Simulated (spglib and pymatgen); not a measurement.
Simulated powder pattern, Co Kα, λ = 1.79026 Å (kinematic, ideal powder, no thermal factors, no anomalous dispersion; the 14 strongest lines at most, above 1 %, up to 2θ = 90°):

```tsv
2θ (°)	I/Imax (%)
31.43	40
42.47	48
42.57	100
49.30	86
49.57	43
59.65	29
59.88	14
65.60	16
66.99	12
67.28	24
86.27	30
86.47	15
87.74	12
88.07	12
```

Problem. Which structure gives this pattern?
A) ScGa2, Imma (No. 74), a = 4.2707 Å, b = 6.6095 Å, c = 7.4468 Å, α = β = γ = 90.00°
B) ScAl3, Pm-3m (No. 221), a = b = c = 4.0878 Å, α = β = γ = 90.00°
C) ScI3, P6₃/mmc (No. 194), a = b = 10.8119 Å, c = 3.8134 Å, α = β = 90.00°, γ = 120.00°
D) ScF3, R32, hexagonal axes (No. 155), a = b = 5.7455 Å, c = 7.0684 Å, α = β = 90.00°, γ = 120.00°

Solution. A, ScGa2, Imma (No. 74), a = 4.2707 Å, b = 6.6095 Å, c = 7.4468 Å, α = β = γ = 90.00°

Other candidates: ScAl3, DFT-relaxed, Materials Project mp-2121; ScF3, DFT-relaxed, Materials Project mp-559092; ScI3, DFT-relaxed, Materials Project mp-1186991.

Coordinates from mp-11412 of the Materials Project (computed, not measured). (spglib and pymatgen; tolerance 0.01 Å.)
